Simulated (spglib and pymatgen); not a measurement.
The cell below is in an arbitrary setting: basis, origin, orientation and order of atoms are not standard.

```xyz
13
Lattice="4.8623 0.0000 0.0000 0.0000 0.0000 26.2227 -2.4312 -1.4036 17.4818" Properties=species:S:1:pos:R:3 pbc="T T T"
Fe     4.1261    -0.0002     7.2987
Fe     1.6949    -1.3737    19.9722
Fe    -0.7363    -1.3888    35.4877
Fe     2.8975    -0.6794    16.0396
Fe     0.4663    -0.6945    11.2312
Fe     2.9236    -0.6945    11.2312
Fe     0.4924    -0.6794    16.0396
Ta    -0.7363    -1.3888    31.1235
Ta    -0.7363    -1.3888    26.4322
Ta    -0.7363    -1.3888    18.3208
Ta    -0.7363    -1.3888    39.8520
Ta    -0.7363    -1.3888    23.7040
Ta    -0.7363    -1.3888    21.0490
```

Problem. What is the symmetry of this crystal? Give space group, standard cell and sites.

Solution. Trigonal, point group -3m, Pearson symbol hR13; the primitive cell holds 13 atoms. Sites, in one of the equivalent choices of origin:

Space group R-3m, hexagonal axes (No. 166); a = b = 4.8623 Å, c = 26.2227 Å, α = β = 90.00°, γ = 120.00°

| atom | site | symmetry | x | y | z |
|---|---|---|---|---|---|
| Ta | 6c | 3m | 0.0000 | 0.0000 | 0.1664 |
| Ta | 6c | 3m | 0.0000 | 0.0000 | 0.3453 |
| Ta | 6c | 3m | 0.0000 | 0.0000 | 0.4494 |
| Fe | 3a | -3m | 0.0000 | 0.0000 | 0.0000 |
| Fe | 18h | .m | 0.3298 | 0.1649 | 0.0750 |

Structure: Materials Project mp-1104956, relaxed with DFT. Worked out with spglib and pymatgen to 0.01 Å.
